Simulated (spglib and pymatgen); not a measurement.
Simulated powder pattern, Cu Kα1, λ = 1.54056 Å (kinematic, ideal powder, no thermal factors, no anomalous dispersion; the 14 strongest lines at most, above 1 %, up to 2θ = 90°):

```json
[
 {"2θ (°)": "21.20", "I/Imax (%)": "13"},
 {"2θ (°)": "21.25", "I/Imax (%)": "26"},
 {"2θ (°)": "30.19", "I/Imax (%)": "100"},
 {"2θ (°)": "30.23", "I/Imax (%)": "52"},
 {"2θ (°)": "37.22", "I/Imax (%)": "17"},
 {"2θ (°)": "43.16", "I/Imax (%)": "36"},
 {"2θ (°)": "43.28", "I/Imax (%)": "69"},
 {"2θ (°)": "53.60", "I/Imax (%)": "19"},
 {"2θ (°)": "53.67", "I/Imax (%)": "37"},
 {"2θ (°)": "62.78", "I/Imax (%)": "38"},
 {"2θ (°)": "62.87", "I/Imax (%)": "18"},
 {"2θ (°)": "79.31", "I/Imax (%)": "17"},
 {"2θ (°)": "87.07", "I/Imax (%)": "8.7"},
 {"2θ (°)": "87.16", "I/Imax (%)": "9.2"}
]
```

### Question
Pick the candidate that matches the pattern.
A) KBF4, Pnma (No. 62), a = 8.5337 Å, b = 5.3624 Å, c = 6.9410 Å, α = β = γ = 90.00°
B) KCdF3, Pnma (No. 62), a = 6.1811 Å, b = 8.6414 Å, c = 6.0821 Å, α = β = γ = 90.00°
C) KMnF3, P4/mbm (No. 127), a = b = 5.9081 Å, c = 8.3765 Å, α = β = γ = 90.00°

### Answer
C, KMnF3, P4/mbm (No. 127), a = b = 5.9081 Å, c = 8.3765 Å, α = β = γ = 90.00°

Other candidates: KCdF3, DFT-relaxed, Materials Project mp-9628; KBF4, DFT-relaxed, Materials Project mp-4929.

The structure is the DFT-relaxed one (GGA, GGA+U or r2SCAN) of Materials Project entry mp-560382. (spglib and pymatgen; tolerance 0.01 Å.)
